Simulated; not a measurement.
# Sc on Cu(110): change of the work function, part 5 of 5

Wanted: Δφ(θ) for Sc/Cu(110), starting from the longbridge site.

Plane-wave DFT, r2SCAN, built-in PAW (the session's first sound run).

So far, work function, upper face (eV): step 2 (the clean slab, r2SCAN) 4.41; step 7 (the 0.25 ML cell at another level of theory, cutoff 420 eV, functional PBEsol) 2.84; step 8 (the 0.25 ML cell at another level of theory, cutoff 420 eV, functional PBE) 2.81; step 9 (the 0.25 ML cell at another level of theory, cutoff 420 eV, functional LDA) 3.06; step 10 (the 0.25 ML cell at another level of theory, cutoff 1251.72 eV, functional PBE, PBE norm-conserving) 2.81.

### 12. The same run with other settings: accuracy = "high"

This step: plane-wave DFT, r2SCAN, built-in PAW.

System of this step: Sc/Cu(110). The cell holds 6 atoms: 5 Cu and 1 Sc. Its edges and angles: a = 3.610 Å, b = 2.553 Å, c = 25.528 Å, α = 90.0°, β = 90.0°, γ = 90.0°. Vacuum lies along c.

A run with a changed input: it repeats the earlier run at 1 ML with accuracy to high.

Input file input.yaml:

```yaml
crystal:
  lattice:
    - [3.61, 0.0, 0.0]
    - [0.0, 2.5526554801, 0.0]
    - [0.0, 0.0, 25.5283906317]
  atoms:
    - { symbol: Cu, position: [0.0, 0.0, 0.3525486636] }
    - { symbol: Cu, position: [0.5, 0.5, 0.4025450679] }
    - { symbol: Cu, position: [0.0, 0.0, 0.4501097593] }
    - { symbol: Cu, position: [0.5, 0.5, 0.5018409027] }
    - { symbol: Cu, position: [0.0, 0.0, 0.545323978] }
    - { symbol: Sc, position: [0.5, 0.0, 0.6474513364] }
kpoints:
  mp_grid: { grid: [8, 12, 1] }
hamiltonian:
  xc: r2scan
scf:
  occupations: { method: fermi_dirac, width: 0.1 }
  convergence: { dr2_threshold: 1.0e-08 }
efield:
  axis: 3
  dipole_correction: true
  ramp_position: 0.97
  ramp_width: 0.06
relax:
  f_tol: 0.02
  max_steps: 60
  constraints: [{ sites: [0, 1] }]
output:
  bader: true
  write_potential: true
  write_density: true
  volumetric_format: npy
accuracy: high
```

Run with:

```console
$ dft run input.yaml --threads 4 --pin off --max-ram 12288MiB --backend cpu --events-out ev --progress --plain --runs-dir out
```

Numbers of over 12 decimals in the logs are rounded to 6 here.

What it wrote:

```text
[...]
Crystal: 6 atoms, lattice volume = 235.246 Å³
Basis set: ecut = 500 eV, 5993 PW (Γ), exchange–correlation on 160×120×1080 points (125 copies of the dense FFT grid, shifted against one another)
Bands: 64, of which v1, the nominal top of the filled ones, is band 53 counted from 1 (52 counted from 0)
Symmetry: 4 space group operations
[...]
k-points: 35 of 96
[...]
SCF iter   1: F=—  HF=-35294.075405 eV  |F-HF|=—  |Δ(HF+E_count)|=         —  Δρ=3.44e-2  dr2=1.73e1  dr2_τ=2.15e-2  ethr=1.77e-3  p=0.032 e·Å  D=2.46e-2 V/Å  ΔV_dip=-0.63 eV  dr2_dipole=6.42e0  V_vac-E_F(+/−)=3.23/3.86 eV  ⟨swp⟩=7.8  Hψ=9206  notcnv=0  defer=10
[...]
SCF iter  17: F=-35293.691305 eV  HF=-35293.691305 eV  |F-HF|=2.23e-9  |Δ(HF+E_count)|=   1.45e-8  Δρ=1.47e-6  dr2=3.72e-9  dr2_τ=4.55e-11  ethr=9.43e-12  p=0.021 e·Å  D=1.64e-2 V/Å  ΔV_dip=-0.42 eV  dr2_dipole=1.84e-10  V_vac-E_F(+/−)=3.76/4.17 eV  ⟨swp⟩=9.0  Hψ=13591  notcnv=0
SCF 1 converged in 17 iterations: F = -35293.691305 eV  dr2 = 3.72e-9
[...]
relax step   1: F+E_penalty+E_count = -35293.69130546 eV  Δ(F+E_penalty+E_count) = +0.000e0 eV  max|allowed force component| = 9.717e-1 eV/Å  Δτ_max = 0.0000 Å  (17 SCF iters, accepted)
[...]
SCF iter  16: F=-35293.924503 eV  HF=-35293.924503 eV  |F-HF|=4.92e-9  |Δ(HF+E_count)|=   1.17e-8  Δρ=2.16e-6  dr2=7.01e-9  dr2_τ=3.64e-11  ethr=9.43e-12  p=0.022 e·Å  D=1.71e-2 V/Å  ΔV_dip=-0.44 eV  dr2_dipole=3.21e-11  V_vac-E_F(+/−)=3.78/4.22 eV  ⟨swp⟩=9.0  Hψ=14012  notcnv=0
SCF 2 converged in 16 iterations: F = -35293.924503 eV  dr2 = 7.01e-9
relax step   2: F+E_penalty+E_count = -35293.92450299 eV  Δ(F+E_penalty+E_count) = -2.332e-1 eV  max|allowed force component| = 8.851e-1 eV/Å  Δτ_max = 0.1950 Å  (16 SCF iters, accepted)
[...]
SCF iter  15: F=-35294.106194 eV  HF=-35294.106194 eV  |F-HF|=3.76e-9  |Δ(HF+E_count)|=   1.22e-8  Δρ=1.52e-6  dr2=4.29e-9  dr2_τ=3.92e-11  ethr=9.43e-12  p=0.026 e·Å  D=1.98e-2 V/Å  ΔV_dip=-0.51 eV  dr2_dipole=1.16e-10  V_vac-E_F(+/−)=3.78/4.28 eV  ⟨swp⟩=9.0  Hψ=14389  notcnv=0
SCF 3 converged in 15 iterations: F = -35294.106194 eV  dr2 = 4.29e-9
relax step   3: F+E_penalty+E_count = -35294.10619367 eV  Δ(F+E_penalty+E_count) = -1.817e-1 eV  max|allowed force component| = 5.681e-1 eV/Å  Δτ_max = 0.1950 Å  (15 SCF iters, accepted)
[...]
relax step   4: F+E_penalty+E_count = -35294.17798057 eV  Δ(F+E_penalty+E_count) = -7.179e-2 eV  max|allowed force component| = 1.458e-1 eV/Å  Δτ_max = 0.1949 Å  (15 SCF iters, accepted)
[...]
relax step   5: F+E_penalty+E_count = -35294.19362524 eV  Δ(F+E_penalty+E_count) = -1.564e-2 eV  max|allowed force component| = 7.878e-2 eV/Å  Δτ_max = 0.1376 Å  (16 SCF iters, accepted)
[...]
relax step   6: F+E_penalty+E_count = -35294.19419909 eV  Δ(F+E_penalty+E_count) = -5.738e-4 eV  max|allowed force component| = 3.123e-2 eV/Å  Δτ_max = 0.0118 Å  (10 SCF iters, accepted)
SCF iter   1: F=—  HF=-35294.193196 eV  |F-HF|=—  |Δ(HF+E_count)|=         —  Δρ=2.08e-4  dr2=6.40e-5  dr2_τ=1.22e-3  ethr=1.00e-6  p=0.028 e·Å  D=2.16e-2 V/Å  ΔV_dip=-0.55 eV  dr2_dipole=2.15e-6  V_vac-E_F(+/−)=3.78/4.33 eV  ⟨swp⟩=2.5  Hψ=4378  notcnv=0  defer=57
[...]
SCF iter   9: F=-35294.194268 eV  HF=-35294.194268 eV  |F-HF|=6.62e-10  |Δ(HF+E_count)|=  7.93e-10  Δρ=1.12e-6  dr2=3.68e-9  dr2_τ=3.29e-11  ethr=9.43e-12  p=0.028 e·Å  D=2.17e-2 V/Å  ΔV_dip=-0.55 eV  dr2_dipole=2.43e-13  V_vac-E_F(+/−)=3.78/4.33 eV  ⟨swp⟩=7.0  Hψ=14543  notcnv=0
SCF 7 converged in 9 iterations: F = -35294.194268 eV  dr2 = 3.68e-9
relax step   7: F+E_penalty+E_count = -35294.19426821 eV  Δ(F+E_penalty+E_count) = -6.912e-5 eV  max|allowed force component| = 8.330e-4 eV/Å  Δτ_max = 0.0037 Å  (9 SCF iters, accepted)
[...]
SCF iter   7: F=-35294.194268 eV  HF=-35294.194268 eV  |F-HF|=1.44e-9  |Δ(HF+E_count)|=   1.08e-9  Δρ=5.87e-7  dr2=1.06e-9  dr2_τ=3.06e-12  ethr=1.91e-12  p=0.028 e·Å  D=2.17e-2 V/Å  ΔV_dip=-0.55 eV  dr2_dipole=6.90e-11  V_vac-E_F(+/−)=3.78/4.33 eV  ⟨swp⟩=6.2  Hψ=13376  notcnv=0
SCF 8 converged in 7 iterations: F = -35294.194268 eV  dr2 = 1.06e-9
[...]
SCF converged after 7 iterations
[...]
Free energy (F): -35294.194268 eV
[...]
Internal energy: -35294.063340 eV  (E = F + TS)
E sigma→0 (E₀):  -35294.128804 eV
Entropy (-TS):   -0.130928 eV (-21.821 meV/atom)
Fermi energy:    2.595553 eV
Dipole field:    D = 0.021724 V/Å  (p = 0.028242 e·Å, saw-weighted, corrected)
Work function:   Φ+ = 3.7758 eV   Φ− = 4.3303 eV
[...]
--- Forces (eV/Å), atoms counted from 1 ---
  atom   1  Cu     0.00000000     0.00000000     0.46906306
  atom   2  Cu     0.00000000     0.00000000    -0.46976033
  atom   3  Cu     0.00000000     0.00000000     0.00083101
  atom   4  Cu     0.00000000     0.00000000     0.00023260
  atom   5  Cu     0.00000000     0.00000000    -0.00053821
  atom   6  Sc     0.00000000     0.00000000     0.00017619
  max |Σ_I F_I| component: 4.31e-6 eV/Å
--- Band table (eV; the first three rows and the last of 35) ---
  k-point 0: bands = [... 49 lower, 0.7913, 0.8931, 1.1011, 1.4331, 2.1598, 2.8658, 3.8734, 3.9666, ... 7 higher]
  k-point 1: bands = [... 49 lower, 0.8676, 0.9083, 1.0123, 1.5887, 2.3604, 2.9850, 3.9863, 4.1564, ... 7 higher]
  k-point 2: bands = [... 49 lower, 0.8840, 0.8902, 1.0249, 1.9293, 2.9854, 3.3423, 4.2913, 4.5477, ... 7 higher]
  k-point 34: bands = [... 49 lower, 1.3699, 2.5159, 2.6444, 3.0227, 4.2393, 4.8997, 5.4027, 6.3717, ... 7 higher]
--- Relaxed structure (7 steps of the walk, 7 accepted, 0 SCFs on fresh bases) ---
  F+E_penalty+E_count = -35294.19426821 eV   max|allowed force component| = 8.330e-4 eV/Å
  atoms:
    - { symbol: Cu, position: [0.0, 0.0, 0.3525486636] }
    - { symbol: Cu, position: [0.5, 0.5, 0.4025450679] }
    - { symbol: Cu, position: [0.0, 0.0, 0.449590] }
    - { symbol: Cu, position: [0.5, 0.5, 0.501811] }
    - { symbol: Cu, position: [0.0, 0.0, 0.546194] }
    - { symbol: Sc, position: [0.5, 0.0, 0.619317] }
--- Bader charges: 6 sites ---
  site symbol  charge [e]  shift [e]
     0     Cu     -0.0041     0.0004
     1     Cu     -0.0173     0.0003
     2     Cu      0.0155     0.0001
     3     Cu     -0.0810     0.0000
     4     Cu     -0.6144     0.0001
     5     Sc      0.7014     0.0000
  estimated error of the sums over rays = 5.2e-4 e
```

The job ended after 5.6 min (4 threads of Arm Neoverse V1, shared host; peak memory 2.1 GiB).

Step by step:

| step | energy less that of the first step (eV) | largest force component (eV/Å) |
| --- | --- | --- |
| 1 | 0.0000 | 0.9717 |
| 2 | -0.2332 | 0.8851 |
| 3 | -0.4149 | 0.5681 |
| 4 | -0.4867 | 0.1458 |
| 5 | -0.5023 | 0.0788 |
| 6 | -0.5029 | 0.0312 |
| 7 | -0.5030 | 0.0008 |

The run keeps the 4 symmetry operations that it works with, so distortions that break them were not tested.

The atoms that moved most (Å):

```
atom     dx     dy      dz  length
 Sc6  0.000  0.000  -0.718   0.718
 Cu5  0.000  0.000   0.022   0.022
 Cu3  0.000  0.000  -0.013   0.013
```

Final coordinates:

```cif
data_structure
_symmetry_space_group_name_H-M 'P 1'
_symmetry_Int_Tables_number 1
_cell_length_a 3.6100
_cell_length_b 2.5527
_cell_length_c 25.5284
_cell_angle_alpha 90.000
_cell_angle_beta 90.000
_cell_angle_gamma 90.000
_cell_volume 235.25
loop_
_atom_site_label
_atom_site_type_symbol
_atom_site_fract_x
_atom_site_fract_y
_atom_site_fract_z
_atom_site_occupancy
Cu1 Cu 0.00000 0.00000 0.35255 1
Cu2 Cu 0.50000 0.50000 0.40255 1
Cu3 Cu 0.00000 0.00000 0.44959 1
Cu4 Cu 0.50000 0.50000 0.50181 1
Cu5 Cu 0.00000 0.00000 0.54619 1
Sc6 Sc 0.50000 0.00000 0.61932 1
```

Numbers from this step:

```yaml
energy_at_zero_smearing: -35294.1288 eV
work_function_upper_face: 3.776 eV
work_function_lower_face: 4.330 eV
dipole_along_the_normal: 0.02824 e·Å
step_between_the_vacuum_levels: -0.5546 eV
```

```
                      quantity  this run  earlier run  difference
work function, upper face (eV)     3.776        3.776      2.5e-4
work function, lower face (eV)     4.330        4.330     -5.1e-5
 dipole along the normal (e·Å)   0.02824      0.02826     -1.5e-5
```

Nothing in the table moves by 0.01 in its unit (for the dipole 0.5 % and 5e-5 e·Å). The run took 105 SCF cycles against 107.

From the first step to the last the energy fell by 0.503 eV, and the largest move was 0.72 Å (Sc6).

### 13. The same run with other settings

System of this step: Cu(110). The cell holds 5 atoms: 5 Cu. Its edges and angles: a = 3.610 Å, b = 2.553 Å, c = 23.105 Å, α = 90.0°, β = 90.0°, γ = 90.0°. Vacuum lies along c.

An input spoilt on purpose, to show how the run answers: it repeats the earlier run at 0 ML with scf.occupations from method: fermi_dirac, width: 0.1 removed, and scf.max_iter set to 50.

input.yaml, the sections that differ from step 12:

```yaml
crystal:
  lattice:
    - [3.61, 0.0, 0.0]
    - [0.0, 2.5526554801, 0.0]
    - [0.0, 0.0, 23.1053109602]
  atoms:
    - { symbol: Cu, position: [0.0, 0.0, 0.3895208342] }
    - { symbol: Cu, position: [0.5, 0.5, 0.4447604171] }
    - { symbol: Cu, position: [0.0, 0.0, 0.5] }
    - { symbol: Cu, position: [0.5, 0.5, 0.5552395829] }
    - { symbol: Cu, position: [0.0, 0.0, 0.6104791658] }
scf:
  convergence: { dr2_threshold: 1.0e-08 }
  max_iter: 50
output:
  write_potential: true
  write_density: true
  volumetric_format: npy
# kpoints, hamiltonian, efield, relax: as in step 12
# accuracy: removed
```

What it wrote:

```text
Error: YAML parse error: `scf.occupations.method` is required: fixed only where the cell keeps a band gap throughout the run, explicit beside scf.occupations.values (under evaluate: without them), else a smearing such as fermi_dirac (scf.occupations.width is optional; its entry in the input reference gives the default)
```

The job ended after 0.02 s (4 threads; peak memory 0.023 GiB).

The run ended with an error.

The program's message: “Error: YAML parse error: `scf.occupations.method` is required: fixed only where the cell keeps a band gap throughout the run, explicit beside scf.occupations.values (under evaluate: without them), els …”

The fault put into the input: no occupation method.

### 14. What came out

```
work function of the clean face                        : 4.41 eV
work function at 0.25 ML                               : 2.74 eV
work function at 0.5 ML                                : 2.69 eV
work function at 1 ML                                  : 3.78 eV
dipole per adsorbate at 0.25 ML, positive end outwards : 1.64 D
```

**Reading.** Sc lowers the work function of Cu(110) at the lowest coverage, by 1.67 eV: the adsorbate layer has its positive end outwards. The dipole per adsorbate falls from 1.64 to 0.16 D as the layer fills. Neighbouring dipoles depolarise each other, and heights and bonding change with coverage too. The work function passes a minimum near 0.5 ML among the coverages run and rises again. The slab has 5 layers, at the tabulated experimental lattice constant, one starting site was run, and quantum-size effects of a slab this thin can reach one or two tenths of an eV. The main runs have no spin polarisation; a magnetic state could lie lower and would change these results.

[Logs are printed without paths, hosts, clocks, repeated set-up lines and the standing remarks that a program may print on its own settings, such as how far it seeks lower states.]

[Hosts, paths, dates, database ids (printed as entryN), source tags and the programs' standing remarks are cut or masked in the printed files.]

[Maps of the electrostatic potential energy from the program leave out the sawtooth potential of an applied field or a dipole correction, so their vacuum need not be flat; planar profiles and work functions include it.]
